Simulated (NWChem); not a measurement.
## Tetragonal strain in BeSe (zincblende structure): the shear constant

The numbers come from NWChem runs, not from measurements. Level: LDA (Vosko), Troullier-Martins pseudopotentials (valence charges Se 6, Be 2, d shells of Se in the core), cutoff 30 Ha, shifted 4×4×4 mesh, two-atom cell, no spin-orbit coupling. The cubic cell (a = 5.067 Å, near this level's equilibrium) is stretched by 1 + δ along x and y and by (1 + δ)^−2 along z, at constant volume; symmetry keeps the atoms on their sites.

```
δ       E − E(0) (meV/cell)
------  -------------------
-0.020                22.16
-0.010                 5.35
-0.005                 1.28
0.000                  0.00
0.005                  1.29
0.010                  4.86
0.020                     ?
```

Task: The cell volume is 32.52 Å³. To second order E − E(0) = 3V(C₁₁ − C₁₂)δ². Fit Aδ² + Bδ³, give C₁₁ − C₁₂, and predict the withheld row.

Result: A ≈ 51 eV and B ≈ -220 eV, with a largest residual of 0.04 meV, so C₁₁ − C₁₂ = A/(3V) ≈ 84 GPa. The fit predicts 18.60 meV at δ = 0.020; the run gave 18.40.
